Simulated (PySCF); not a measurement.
Series formyl-X, proton added: substituent effects on one reactive site. Isolated molecules, 0 K electronic values unless said otherwise. One relaxed conformer stands for each flexible species; it need not be the lowest. The site is fixed along the series; a substituent can offer a better one. Strings in code marks are SMILES.

Level of theory: TPSSh-D3(BJ)/def2-TZVP run with PySCF. All candidates: charge +1, multiplicity 1. Excitations are Tamm–Dancoff values on a coarser integration grid. The basis has no diffuse functions, so Rydberg states are missing or too high.

| Property | Value |
|---|---|
| S1 excitation (TDA) | 5.89 eV |
| LUMO | -7.88 eV |
| T1 excitation (TDA) | 5.55 eV |

Question: Name which member has these values.
A) `[H]/[O+]=C/SC` (C–S–C–O torsion 0°)
B) `[H]/[O+]=C\C(C)=O` (O–C–C–O torsion 0°)
C) `[H]/[O+]=[CH]\[AlH2]`
D) `[H]/[O+]=C/O[SiH3]` (O–C–O–Si torsion 0°)

Answer: D, `[H]/[O+]=C/O[SiH3]` (O–C–O–Si torsion 0°). The others give `[H]/[O+]=C/SC` (C–S–C–O torsion 0°): 6.10 eV, -8.33 eV, 3.49 eV; `[H]/[O+]=C\C(C)=O` (O–C–C–O torsion 0°): 2.82 eV, -10.43 eV, 2.27 eV; `[H]/[O+]=[CH]\[AlH2]`: 3.47 eV, -9.69 eV, 2.70 eV
